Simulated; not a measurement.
# Gaps and decay in BeTe/ZnSe stacks, part 5 of 5

Wanted: band edges and complex bands along the stacking of BeTe/ZnSe. The crystals are BeTe zinc blende(111) and ZnSe zinc blende(111), on a common net of side 4.002 Å (+0.0 % and -1.4 % against typed lattice constants near PBE's). Layer spacings come from each crystal relaxed along the normal on that net, and the joins take bond lengths estimated from both crystals. The stacks are then relaxed. The first steps treat the bulk crystals alone.

PBE DFT, plane waves, PAW files (the session's first sound run).

So far, gap on path (eV): step 3 (the bulk crystal and its band edges, strain -0.0001, crystal BeTe zinc …) 2.02; step 5 (band edges, strain -0.014, crystal ZnSe zinc blende(111)) 1.17; step 7 (band edges of the superlattice, atomic layers of each crystal 6×2) 1.78; step 10 (band edges of the superlattice, atomic layers of each crystal 8×8) 1.26; step 13 (band edges of the superlattice, atomic layers of each crystal 4×4) 1.45.

## (15) The same cell, other settings

This step: PBE DFT, plane waves, PAW files; complex bands by layer matching along the plane's normal; changed: hamiltonian.xc = "pbe", scf.initial_density.chi_scale = 0.3.

This run repeats an earlier one, its twin (the minibands run), with one setting changed (scf.initial_density.chi_scale; files written aside). It is meant to test whether the numerical route changes the result or only the time.

The input, input.yaml:

```yaml
crystal:
  lattice:
    - [4.002, 0.0, 0.0]
    - [-2.001, 3.4658336659, 0.0]
    - [2.001, -1.1552778886, 13.214219641]
  atoms:
    - { symbol: Te, position: [0.0001087043, -0.0001087043, -0.0003588736] }
    - { symbol: Be, position: [0.3128493695, 0.6871506305, 0.0614175872] }
    - { symbol: Te, position: [0.2509707511, 0.7490292489, 0.247037945] }
    - { symbol: Be, position: [0.5632885386, 0.4367114614, 0.3100932782] }
    - { symbol: Se, position: [0.5070178979, 0.4929821021, 0.4789678561] }
    - { symbol: Zn, position: [-0.1814594394, 0.1814594394, 0.5444027683] }
    - { symbol: Se, position: [-0.2439039375, 0.2439039375, 0.731770047] }
    - { symbol: Zn, position: [0.0673895068, 0.9326104932, 0.7978852181] }
kpoints:
  mp_grid: { grid: [8, 8, 2] }
scf:
  occupations: { method: fixed }
  max_iter: 120
  initial_density: { chi_scale: 0.3 }
hamiltonian:
  xc: pbe
output:
  eigenvalues: true
  transmission:
    leads: [[0, 0]]
    kpoints: [[0.0, 0.0], [0.5, 0.0]]
    e_range: [-1.5, 2.95]
    de: 0.06
```

Launch:

```bash
> dft run input.yaml --threads 4 --pin off --max-ram 10240MiB --backend cpu --events-out ev --progress --plain --runs-dir out
```

Numbers of over 12 decimals in the logs are rounded to 6 here.

What it wrote:

```text
[...]
Crystal: 8 atoms, lattice volume = 183.285 Å³
Basis set: ecut = 420 eV, 3597 PW (Γ)
Bands: 56, of which v1, the nominal top of the filled ones, is band 46 counted from 1 (45 counted from 0)
Symmetry: 2 space group operations
[...]
k-points: 42 of 128 (time reversal used)
[...]
SCF iter   1: F=—  HF=-31775.274782 eV  |F-HF|=—  |Δ(HF+E_count)|=         —  Δρ=1.85e-1  dr2=8.31e2  ethr=3.10e-3  ⟨swp⟩=5.9  Hψ=9541  notcnv=0  defer=310
[...]
SCF iter  14: F=-31726.035745 eV  HF=-31726.035745 eV  |F-HF|=3.11e-9  |Δ(HF+E_count)|=   9.55e-8  Δρ=2.79e-6  dr2=1.86e-8  ethr=1.09e-10  ⟨swp⟩=13.4  Hψ=12867  notcnv=0
SCF 1 converged in 14 iterations: F = -31726.035745 eV  dr2 = 1.86e-8
[...]
transmission: 17 of 34 steps passed
transmission: 34 of 34 steps passed
SCF converged after 14 iterations
Free energy (F): -31726.035745 eV
[...]
Internal energy: -31726.035745 eV  (E = F + TS)
E sigma→0 (E₀):  -31726.035745 eV
Fermi energy:    7.022789 eV
[...]
--- Band table (eV; the first three rows and the last of 42) ---
  k-point 0: bands = [... 42 lower, 6.4134, 6.7515, 7.0228, 7.0228, 8.4765, 9.3596, 10.4123, 10.6558, ... 6 higher]
  k-point 1: bands = [... 42 lower, 6.5630, 6.5630, 6.9684, 6.9684, 9.0720, 9.2577, 10.4039, 10.7057, ... 6 higher]
  k-point 2: bands = [... 42 lower, 6.0637, 6.3328, 6.6535, 6.8007, 9.2128, 10.0621, 10.7344, 10.9405, ... 6 higher]
  k-point 41: bands = [... 42 lower, 5.0381, 5.3198, 5.5303, 5.8411, 9.6068, 9.8968, 9.9377, 10.3695, ... 6 higher]
--- Transmission ---
  basis      : 121 plane waves across, 17 finite elements along
  points     : 2, as listed
[...]
channels       : 0.000000e0 a spin
[...]
slowest decay  : 0.1104 /Å at (0.0000, 0.0000)
```

Wall time 30 s (4 threads of AMD EPYC 7R43, shared host); peak memory 0.79 GiB; 2 min of CPU time.

Lower lead, k parallel (0, 0); values up to 1.364 1/Å, a degenerate pair printed once or twice; energies at which all values exceed this have no row. The Im kz of the slowest decaying states by energy, zero at the highest filled level on the SCF mesh:

```
energy (eV)  decay 1 (Å⁻¹)  decay 2 (Å⁻¹)  decay 3 (Å⁻¹)  decay 4 (Å⁻¹)
      -1.50         0.0225          0.424          0.424           1.31
      -1.32          0.300          0.300           1.29           1.29
      -1.14          0.113          0.113           1.27           1.27
      -0.96          0.130          0.130           1.26           1.26
      -0.78           1.24           1.24              -              -
      -0.60           1.22           1.36              -              -
      -0.42         0.0819         0.0819           1.21           1.21
      -0.24         0.0284          0.146          0.146           1.19
      -0.06         0.0435         0.0435         0.0701           1.18
       0.00        0.00539        0.00593         0.0780           1.17
       0.12         0.0902          0.207          0.207           1.16
       0.30          0.102          0.293           1.14           1.20
       0.48          0.109          0.343          0.343           1.13
       0.66          0.111          0.378          0.378           1.11
       0.78          0.109          0.396          0.396           1.10
       0.96          0.103          0.417           1.08           1.08
       1.14         0.0899          0.432          0.432           1.06
       1.32         0.0639          0.443           1.04           1.12
       1.50          0.451          0.451           1.01           1.02
       1.68          0.455          0.900           1.01           1.18
       1.86          0.456          0.808          0.986           1.19
       2.04          0.455          0.714          0.965           1.18
       2.22         0.0274          0.452          0.452          0.601
       2.40          0.311          0.446          0.923           1.17
       2.58          0.198          0.438          0.438          0.460
       2.76          0.199          0.427          0.428          0.442
       2.94          0.211          0.388          0.414          0.414
```

Lower lead, k parallel (0.5, 0); values up to 1.364 1/Å, a degenerate pair printed once or twice; energies at which all values exceed this have no row. The Im kz of the slowest decaying states by energy, zero at the highest filled level on the SCF mesh:

```
energy (eV)  decay 1 (Å⁻¹)  decay 2 (Å⁻¹)  decay 3 (Å⁻¹)  decay 4 (Å⁻¹)
      -1.50          0.277           1.13              -              -
      -1.32         0.0805          0.288           1.10              -
      -1.14         0.0262          0.296           1.08              -
      -0.96          0.106          0.139          0.302           1.05
      -0.78          0.142          0.228          0.306           1.02
      -0.60          0.166          0.281          0.309          0.992
      -0.42          0.184          0.310          0.319          0.963
      -0.24          0.197          0.309          0.348          0.934
      -0.06          0.207          0.307          0.371          0.905
       0.00          0.210          0.306          0.377          0.895
       0.12          0.214          0.303          0.389          0.875
       0.30          0.218          0.298          0.404          0.844
       0.48          0.221          0.292          0.416          0.812
       0.66          0.221          0.284          0.425          0.779
       0.78          0.220          0.278          0.430          0.756
       0.96          0.216          0.268          0.436          0.721
       1.14          0.211          0.256          0.440          0.684
       1.32          0.203          0.242          0.442          0.645
       1.50          0.193          0.225          0.443          0.604
       1.68          0.179          0.205          0.442          0.559
       1.86          0.162          0.180          0.441          0.511
       2.04          0.139          0.147          0.438          0.457
       2.22         0.0995          0.396          0.433              -
       2.40         0.0250          0.324          0.428              -
       2.58          0.236          0.421              -              -
       2.76         0.0946          0.130          0.413              -
       2.94         0.0847          0.404              -              -
```

The least decay constant is 0.110 Å⁻¹ against 0.110 Å⁻¹ in the twin: no change within 1 %, at 1.4 times the CPU time.

## (16) Outcome

```
gap, 6+2 layers                                    : 1.78 eV
gap, 8+8 layers                                    : 1.26 eV
gap, 4+4 layers                                    : 1.45 eV
least decay at +0.88 eV, listed points, 6+2 layers : 0.128 Å⁻¹
least decay at +0.66 eV, listed points, 8+8 layers : 0.104 Å⁻¹
least decay at +0.72 eV, listed points, 4+4 layers : 0.110 Å⁻¹
```

**Reading.** The gap is smallest for 8+8 layers and largest for 6+2, a spread of 0.52 eV (1.26 to 1.78 eV). Both layers differ between these two. A semilocal functional narrows gaps.

[Logs are printed without paths, hosts, clocks, repeated set-up lines and the standing remarks that a program may print on its own settings, such as how far it seeks lower states.]

[Hosts, paths, dates, database ids (printed as entryN), source tags and the programs' standing remarks are cut or masked in the printed files.]
